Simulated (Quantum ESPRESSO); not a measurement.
# ScCo: magnetism against volume

Aim: follow moments and order energies of ScCo with volume.

Calculated with Quantum ESPRESSO 7.5; PBE; plane waves with GBRV 1.5 PBE potentials, no spin-orbit coupling.

Most raw output is cut from this account.

### 1. The structure

It takes space group Pm-3m (No. 221, cubic). Conventional cell: a = 3.145 Å, b = 3.145 Å, c = 3.145 Å, α = 90.00°, β = 90.00°, γ = 90.00°. Nearest to Sc lie 8 Co at 2.72 Å. Nearest to Co lie 8 Sc at 2.72 Å. Farther neighbours are not listed.

The cell comes from the Crystallography Open Database.

### 2. Volume 0.94, ferro +

All lengths scale alike; the factor is that of the volume. Atoms keep their fractional places. Seeded atoms are those given a starting moment.

Input file pw.in:

```
&CONTROL
  calculation = 'scf'
  prefix = 'pwscf'
  outdir = './tmp'
  pseudo_dir = './pseudo'
  disk_io = 'nowf'
  tprnfor = .true.
  tstress = .true.
/
&SYSTEM
  ibrav = 0
  celldm(1) = 8
  nat = 2
  ntyp = 2
  ecutwfc = 40
  ecutrho = 280
  nbnd = 22
  occupations = 'smearing'
  smearing = 'fd'
  degauss = 0.01469973
  nspin = 2
  starting_magnetization(1) = 0
  starting_magnetization(2) = 0.1176
/
&ELECTRONS
  conv_thr = 4d-09
  electron_maxstep = 150
  mixing_beta = 0.3
/
ATOMIC_SPECIES
Sc     44.9559 sc_pbe_v1.uspp.F.UPF
Co     58.9332 co_pbe_v1.2.uspp.F.UPF
CELL_PARAMETERS alat
   0.7277331318399    0.0000000000000    0.0000000000000
   0.0000000000000    0.7277331318399    0.0000000000000
   0.0000000000000    0.0000000000000    0.7277331318399
ATOMIC_POSITIONS crystal
Sc      0.5000000000    0.5000000000    0.5000000000
Co      0.0000000000    0.0000000000    0.0000000000
K_POINTS automatic
8 8 8 0 0 0
```

Command:

```console
> OMP_NUM_THREADS=1 mpirun -n 2 pw.x -nk 2 -in pw.in > pw.out
```

Run time: 22 s. Hardware: 2 MPI ranks of Arm Neoverse V2, shared host; peak memory 0.18 GiB.

Spin moment in the atom's sphere by atom:

| atom | spin moment in the atom's sphere (μB) |
| --- | --- |
| Sc1 | -0.0001 |
| Co2 | 0.0005 |

This step gave:

```yaml
smearing_term_ts: 0.1786 eV
pressure: 4.949 GPa
magnetization: 0 μB
absolute_magnetization: 0 μB
final_state: non-magnetic
```

### 3. Volume 0.94, antiferro q=(0,1/2,1/2) +-

The wavevector q is in fractions of the reciprocal vectors of the crystal's primitive cell, as the cells of these inputs are built from it; moments change sign between cells as cos(2π q·R).

Input file pw.in:

```
&CONTROL
  calculation = 'scf'
  prefix = 'pwscf'
  outdir = './tmp'
  pseudo_dir = './pseudo'
  disk_io = 'nowf'
  tprnfor = .true.
  tstress = .true.
/
&SYSTEM
  ibrav = 0
  celldm(1) = 8
  nat = 4
  ntyp = 3
  ecutwfc = 40
  ecutrho = 280
  nbnd = 37
  occupations = 'smearing'
  smearing = 'fd'
  degauss = 0.01469973
  nspin = 2
  starting_magnetization(1) = 0
  starting_magnetization(2) = 0.1176
  starting_magnetization(3) = -0.1176
/
&ELECTRONS
  conv_thr = 8d-09
  electron_maxstep = 150
  mixing_beta = 0.3
/
ATOMIC_SPECIES
Sc     44.9559 sc_pbe_v1.uspp.F.UPF
Co1    58.9332 co_pbe_v1.2.uspp.F.UPF
Co2    58.9332 co_pbe_v1.2.uspp.F.UPF
CELL_PARAMETERS alat
   0.7277331318399    0.0000000000000    0.0000000000000
   0.0000000000000    1.4554662636798    0.0000000000000
   0.0000000000000    0.7277331318399    0.7277331318399
ATOMIC_POSITIONS crystal
Sc      0.5000000000    0.0000000000    0.5000000000
Sc      0.5000000000    0.5000000000    0.5000000000
Co1     0.0000000000    0.0000000000    0.0000000000
Co2     0.0000000000    0.5000000000    0.0000000000
K_POINTS automatic
8 4 8 0 0 0
```

The job ended after 2 min (2 MPI ranks; peak memory 0.32 GiB; 4 min of CPU time).

Spin moment in the atom's sphere by atom:

| atom | spin moment in the atom's sphere (μB) |
| --- | --- |
| Sc1 | -0.0007 |
| Sc2 | -0.0007 |
| Co3 | 0.0032 |
| Co4 | 0.0029 |

This step gave:

- smearing term TS: 0.3572 eV
- pressure: 4.966 GPa
- magnetization: 0 μB
- absolute magnetization: 0.009 μB
- final state: non-magnetic

### 4. Volume 0.94, no spin polarisation

Input file pw.in:

```
&CONTROL
  calculation = 'scf'
  prefix = 'pwscf'
  outdir = './tmp'
  pseudo_dir = './pseudo'
  disk_io = 'nowf'
  tprnfor = .true.
  tstress = .true.
/
&SYSTEM
  ibrav = 0
  celldm(1) = 8
  nat = 2
  ntyp = 2
  ecutwfc = 40
  ecutrho = 280
  nbnd = 21
  occupations = 'smearing'
  smearing = 'fd'
  degauss = 0.01469973
/
&ELECTRONS
  conv_thr = 4d-09
  electron_maxstep = 150
  mixing_beta = 0.3
/
ATOMIC_SPECIES
Sc     44.9559 sc_pbe_v1.uspp.F.UPF
Co     58.9332 co_pbe_v1.2.uspp.F.UPF
CELL_PARAMETERS alat
   0.7277331318399    0.0000000000000    0.0000000000000
   0.0000000000000    0.7277331318399    0.0000000000000
   0.0000000000000    0.0000000000000    0.7277331318399
ATOMIC_POSITIONS crystal
Sc      0.5000000000    0.5000000000    0.5000000000
Co      0.0000000000    0.0000000000    0.0000000000
K_POINTS automatic
8 8 8 0 0 0
```

Run time: 10 s. Hardware: 2 MPI ranks; peak memory 0.16 GiB; 20 s of CPU time.

Read from the output:

| Item | Value |
| --- | --- |
| smearing term TS | 0.1786 eV |
| pressure | 4.983 GPa |
| final state | non-magnetic (no spin polarisation) |

### 5. Volume 1.1, ferro +

pw.in: that of step 4 with these lines changed.

```diff
@@ -16,3 +16,3 @@
   ecutrho = 280
-  nbnd = 21
+  nbnd = 22
   occupations = 'smearing'
@@ -20,2 +20,5 @@
   degauss = 0.01469973
+  nspin = 2
+  starting_magnetization(1) = 0
+  starting_magnetization(2) = 0.1176
 /
@@ -30,5 +33,5 @@
 CELL_PARAMETERS alat
-   0.7277331318399    0.0000000000000    0.0000000000000
-   0.0000000000000    0.7277331318399    0.0000000000000
-   0.0000000000000    0.0000000000000    0.7277331318399
+   0.7668794347668    0.0000000000000    0.0000000000000
+   0.0000000000000    0.7668794347668    0.0000000000000
+   0.0000000000000    0.0000000000000    0.7668794347668
 ATOMIC_POSITIONS crystal
```

Run time: 30 s. Hardware: 2 MPI ranks; peak memory 0.2 GiB.

Read from the output:

| Property | Result |
| --- | --- |
| smearing term TS | 0.2376 eV |
| pressure | -9.391 GPa |
| magnetization | 0.445 μB |
| absolute magnetization | 1.27 μB |
| final state | ferrimagnetic |
| largest moment | 0.8453 μB |

### 6. Trends

The runs not shown differ from these in the moved quantity alone.

Ferrimagnetic means that a moment over 0.15 μB on a transition or rare-earth metal, induced ones included, opposes the net moment. States, by row:

| volume | ferro + | antiferro q=(0,1/2,1/2) +- | no spin polarisation |
| --- | --- | --- | --- |
| 0.94 | non-magnetic | non-magnetic | non-magnetic |
| 0.97 | non-magnetic | non-magnetic | non-magnetic |
| 1 | ferromagnetic | non-magnetic | non-magnetic |
| 1.03 | ferromagnetic | non-magnetic | non-magnetic |
| 1.06 | ferrimagnetic | non-magnetic | non-magnetic |
| 1.1 | ferrimagnetic | non-magnetic | non-magnetic |

The largest site moment by volume:

| volume (factor) | ferro + (μB) | antiferro q=(0,1/2,1/2) +- (μB) |
| --- | --- | --- |
| 0.9400 | 5.2e-4 | 0.00322 |
| 0.9700 | 0.00549 | 0.00407 |
| 1.0000 | 0.248 | 0.00558 |
| 1.0300 | 0.496 | 0.00465 |
| 1.0600 | 0.668 | 0.00192 |
| 1.1000 | 0.845 | 0.00383 |

Energy less that of the parallel start against volume; values in meV a seeded atom:

| volume (factor) | antiferro q=(0,1/2,1/2) +- | no spin polarisation |
| --- | --- | --- |
| 0.9400 | 0.00760 | -0.0387 |
| 0.9700 | 0.00237 | -0.0390 |
| 1.0000 | 0.174 | 0.126 |
| 1.0300 | 2.18 | 2.13 |
| 1.0600 | 6.47 | 6.43 |
| 1.1000 | 15.5 | 15.4 |

Table of energy over the lowest by volume; values in meV an atom:

| volume (factor) | ferro + | antiferro q=(0,1/2,1/2) +- | no spin polarisation |
| --- | --- | --- | --- |
| 0.9400 | 8.98 | 8.99 | 8.96 |
| 0.9700 | 0.0195 | 0.0207 | 0 |
| 1.0000 | 1.84 | 1.93 | 1.90 |
| 1.0300 | 12.1 | 13.1 | 13.1 |
| 1.0600 | 29.0 | 32.3 | 32.3 |
| 1.1000 | 60.4 | 68.1 | 68.1 |

### 7. Results

```json
{
  "moment, parallel start": "5.2e-4 to 0.845 μB",
  "states met from these starts": "ferrimagnetic, ferromagnetic and non-magnetic"
}
```

What this shows: The parallel start holds a moment of 0.15 μB or more only at 1, 1.03, 1.06 and 1.1. Some or all runs of the second start lost their moments or typed signs, and their energies are those of the state reached. The largest moment of the start antiferro q=(0,1/2,1/2) +- lies between 0.00192 and 0.00558 μB. Energies are free energies at an electronic temperature of 2320 K, which lowers moments and differences where the moments are itinerant.

[Logs and program files are shortened in this print: banners, set-up blocks, solver, clock and traceback lines can be left out without a mark of their own.]

[Logs are printed without paths, hosts, clocks, repeated set-up lines and the standing remarks that a program may print on its own settings, such as how far it seeks lower states.]

[Hosts, paths, dates, database ids (printed as entryN), source tags and the programs' standing remarks are cut or masked in the printed files.]

[Where a cell is said to come from a database of computed structures, the database is the Materials Project.]
